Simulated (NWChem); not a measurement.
Two isomers of C$_{3}$H$_{7}$O$_{2}$, doublet, each optimised at PBE0/def2-SVP with NWChem. Flexible species stand in one conformer each, which need not be the lowest. Spin-unrestricted. One or both are not confirmed as a minimum by frequencies.

A: OC(C[O])C
B: O(C)CC[O]

Q: Which is lower in energy, by how much, and how do their other properties compare?

A: A is lower by 13.4 kcal/mol in electronic energy.
```tsv
	A	B
highest occupied level (eV)	-7.45	-7.13
lowest empty minus highest occupied level, either spin (eV)	4.17	3.82
dipole (D)	2.05	1.96
```
